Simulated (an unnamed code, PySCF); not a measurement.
Si(AsH2)(F)2(Me) (CH5AsF2Si), SMILES [AsH2][Si](C)(F)F. Atoms are numbered in the order given.

```xyz
10

C     -1.9910     0.9816    -0.8635
Si    -0.8312     0.0737     0.2678
F     -0.8324     0.8094     1.7174
F     -1.4141    -1.4226     0.5207
As     1.4272    -0.1560    -0.4005
H     -1.6492     2.0162    -1.0217
H     -3.0025     1.0105    -0.4266
H     -2.0480     0.4819    -1.8430
H      0.9878    -0.5647    -1.8098
H      1.4810     1.3244    -0.7897
```
Charge 0, spin multiplicity 1.

Coordinates come from a B3LYP-D3(BJ)/def2-SVP optimisation. This is a generated structure with no PubChem entry under its InChIKey; it may be hypothetical.

Two levels are set side by side: PBE-D3(BJ)/def2-SVP (unnamed code) and B3LYP-D3(BJ)/def2-SVP (unnamed code). Each level has its own optimised geometry; the coordinates shown are those of the second. Frequencies come from the Hessian of PySCF at each geometry. Differences are taken from unrounded values.

```csv
quantity,B3LYP-D3(BJ),PBE-D3(BJ),PBE-D3(BJ) minus B3LYP-D3(BJ)
mean bond length (Å),1.538,1.547,0.009
bond C1–Si2 (Å),1.857,1.864,0.007
bond Si2–F3 (Å),1.626,1.638,0.012
bond Si2–F4 (Å),1.626,1.638,0.012
bond Si2–As5 (Å),2.366,2.371,0.005
bond C1–H6 (Å),1.101,1.108,0.007
bond C1–H7 (Å),1.102,1.109,0.007
bond C1–H8 (Å),1.101,1.108,0.007
bond As5–H9 (Å),1.532,1.543,0.011
bond As5–H10 (Å),1.532,1.543,0.011
highest harmonic wavenumber (cm⁻¹),3137,3091,-46
mean harmonic wavenumber (cm⁻¹),1075,1047,-28
zero-point energy (kcal/mol),36.88,35.91,-0.97
```

Exact exchange shortens and stiffens bonds; PBE has none. Differences between two approximate levels are no errors against the true value.
